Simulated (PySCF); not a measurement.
Gas-phase reaction: 3 CH₂FCF₃ ⇌ 4 CF + 2 CF₄ + 3 H₂

Method: PySCF energies plus ideal-gas RRHO corrections (1 bar). † marks an energy on the PBE0/def2-TZVP geometry and frequencies; other levels use their own. CCSD(T) freezes the core. Open shells (unrestricted): CF (multiplicity 2, electronic degeneracy 4); the rest are closed-shell singlets. Spin-orbit splitting is ignored; it lowers the true energy and changes the entropy of CF. B3LYP is the form with VWN-RPA correlation. CCSD(T) isn't extrapolated to the basis-set limit; its ΔH°(298 K) is 1794.5 kJ in def2-SVP and 1796.4 kJ in def2-TZVPP. The harmonic model lacks anharmonicity and excited electronic states, which grow with temperature; levels with a mode under 35 cm⁻¹ are left out. Internal rotation in CH₂FCF₃ is treated as a harmonic vibration of one conformer, which makes the entropy rough.

```
level              ΔE electronic, kJ  ΔH°(298 K), kJ  ΔS°(298 K), J/K  ΔG°(1800 K), kJ
-----------------  -----------------  --------------  ---------------  ---------------
B3LYP/def2-TZVP†                1886            1764              818              258
CCSD(T)/def2-SVP†               1916            1794              818              288
PBE/def2-SVP                    2031            1914              816              418
PBE0/def2-QZVP†                 2008            1886              818              380
PBE0/def2-SVP†                  2065            1943              818              437
LDA/def2-TZVP†                  2314            2192              818              686
```
ΔH° is lowest at B3LYP/def2-TZVP† and highest at LDA/def2-TZVP†. No reference value is set beside these.
